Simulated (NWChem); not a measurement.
System: C3H4N2; SMILES N#C/N=C/C

```xyz
9

C     -0.0485    -2.2503     0.0000
C      0.3706    -0.8306     0.0000
N     -0.4832     0.1214     0.0000
C     -0.0947     1.3956     0.0000
N      0.1388     2.5357     0.0000
H      0.3663    -2.7655    -0.8824
H      0.3663    -2.7655     0.8824
H     -1.1426    -2.3340     0.0000
H      1.4564    -0.6221     0.0000
```
Atoms are numbered in this order, from 1.

Computed with NWChem. Medium grid unless said otherwise, to which SCAN and Minnesota functionals are sensitive. Structure relaxed at the PBE0/def2-SVP level. B3LYP is NWChem's, with the RPA form of VWN correlation. Total energies of different functionals are on different scales.

| level | energy (Ha) | highest occupied level (eV) | orbital gap (eV) | dipole (D) |
|---|---|---|---|---|
| PBE/def2-TZVP | -225.9979 | -6.87 | 3.80 | 5.38 |
| B3LYP/def2-TZVP | -226.2794 | [?] | [?] | 5.53 |
| Hartree-Fock/def2-TZVP | -224.8814 | -11.31 | 13.30 | 6.14 |
| PBE0/def2-TZVP | -226.0022 | -8.26 | 6.19 | 5.58 |
| PW6B95/def2-TZVP | -226.5548 | -8.37 | 6.39 | 5.51 |
| r2SCAN/def2-TZVP | -226.1419 | -7.15 | 4.23 | 5.58 |

Task: Some entries are withheld; supply them.

Result: 
- B3LYP/def2-TZVP, highest occupied level (eV): -8.03
- B3LYP/def2-TZVP, orbital gap (eV): 5.73
